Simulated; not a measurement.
Related cells compared by their density of states at the Fermi level.

Cell A: a slab of Pt (fcc, Fm-3m) cut along (111), 4 atoms, hexagonal cell of 2.81 Å (6.8 Å²), symmetry P-3m1 within 0.02 Å, 6.9 Å thick under 16 Å of vacuum, in-plane vectors held at the crystal's; planes from bottom to top: Pt × 4; all atoms within 0.5 Å of the crystal's sites, in a cell too small to show a reconstruction; spin state with PBE: run without spin, k-point mesh 19×19×1.
```yaml
crystal:
  lattice:
    - [2.80850, 0.00000, 0.00000]
    - [1.40425, 2.43224, 0.00000]
    - [0.00000, 0.00000, 22.87940]
  atoms:
    - { symbol: Pt, position: [0.33333, 0.33333, 0.34993] }
    - { symbol: Pt, position: [0.66667, 0.66667, 0.45044] }
    - { symbol: Pt, position: [0.00000, 0.00000, 0.54956] }
    - { symbol: Pt, position: [0.33333, 0.33333, 0.65007] }
```

Cell B: a slab of Pt (fcc, Fm-3m) cut along (111), 9 atoms, hexagonal cell of 2.81 Å (6.8 Å²), symmetry P-3m1 within 0.02 Å, 18.3 Å thick under 16 Å of vacuum, in-plane vectors held at the crystal's; planes from bottom to top: Pt × 9; all atoms within 0.5 Å of the crystal's sites, in a cell too small to show a reconstruction; spin state with PBE: run without spin, k-point mesh 19×19×1.
```
CELL_PARAMETERS angstrom
      2.80850     0.00000     0.00000
      1.40425     2.43224     0.00000
      0.00000     0.00000    34.34508
ATOMIC_POSITIONS crystal
  Pt 0.33333 0.33333 0.23306
  Pt 0.66667 0.66667 0.30028
  Pt 0.00000 0.00000 0.36667
  Pt 0.33333 0.33333 0.43322
  Pt 0.66667 0.66667 0.50000
  Pt 0.00000 0.00000 0.56678
  Pt 0.33333 0.33333 0.63333
  Pt 0.66667 0.66667 0.69972
  Pt 0.00000 0.00000 0.76694
```

All numbers come from an electronic-structure code, plane waves with PAW, its PAW set soft_1, cutoff 420 eV, 500 eV for r2SCAN. The structures are at rest with PBE, within the held lattices; other levels are single points on them. Neutral cells; Fermi-Dirac smearing of at most 0.10 eV in the solids, energies taken to zero width. The lattices are those relaxed with PBE, so at other levels the solids can be strained, which adds to the spread. The structures are the rest points that the relaxations reached, not proven lowest. The runs are scalar-relativistic, without spin-orbit coupling. Values are for these cell sizes. A dispersion term ran beside these levels; it doesn't touch the electrons. Both spins, broadened by a Gaussian of 0.2 eV on the run's mesh.

Problem. What does r2SCAN give for the density of states at the Fermi level of each cell (states/eV per atom)?

Solution. 
```
cell  r2SCAN
----  ------
A        1.8
B        1.7
```

With r2SCAN the value of A exceeds that of B by 0.1 states/eV per atom.

Problem. And at the other levels?

Solution. 
```json
[
 {"cell": "A", "PBE": "1.9"},
 {"cell": "B", "PBE": "1.8"}
]
```

With PBE the value of A exceeds that of B by 0.1 states/eV per atom.
